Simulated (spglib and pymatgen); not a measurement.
```
CELL_PARAMETERS angstrom
      7.37743     0.00000     0.00000
      0.00000     6.91217     0.00000
      0.00000     0.00000     5.57238
ATOMIC_POSITIONS crystal
  Gd 0.47309 0.75000 0.36162
  Gd 0.52691 0.25000 0.63838
  Gd 0.97309 0.75000 0.13838
  Gd 0.02691 0.25000 0.86162
  Si 0.12302 0.75000 0.63841
  Si 0.87698 0.25000 0.36159
  Si 0.62302 0.75000 0.86159
  Si 0.37698 0.25000 0.13841
  Pt 0.32100 0.55138 0.90880
  Pt 0.67900 0.44862 0.09120
  Pt 0.67900 0.05138 0.09120
  Pt 0.32100 0.94862 0.90880
  Pt 0.82100 0.94862 0.59120
  Pt 0.17900 0.05138 0.40880
  Pt 0.17900 0.44862 0.40880
  Pt 0.82100 0.55138 0.59120
```

### Question
Convert this structure to an XYZ file.

### Answer

```xyz
16
Lattice="7.3774 0.0000 0.0000 0.0000 6.9122 0.0000 0.0000 0.0000 5.5724" Properties=species:S:1:pos:R:3 pbc="T T T"
Gd     3.4902     5.1841     2.0151
Gd     3.8872     1.7280     3.5573
Gd     7.1789     5.1841     0.7711
Gd     0.1985     1.7280     4.8013
Si     0.9076     5.1841     3.5575
Si     6.4699     1.7280     2.0149
Si     4.5963     5.1841     4.8011
Si     2.7811     1.7280     0.7713
Pt     2.3682     3.8112     5.0642
Pt     5.0093     3.1009     0.5082
Pt     5.0093     0.3551     0.5082
Pt     2.3682     6.5570     5.0642
Pt     6.0569     6.5570     3.2944
Pt     1.3206     0.3551     2.2780
Pt     1.3206     3.1009     2.2780
Pt     6.0569     3.8112     3.2944
```

Structure: Materials Project mp-1189670, relaxed with DFT. By spglib and pymatgen, symprec 0.01 Å.
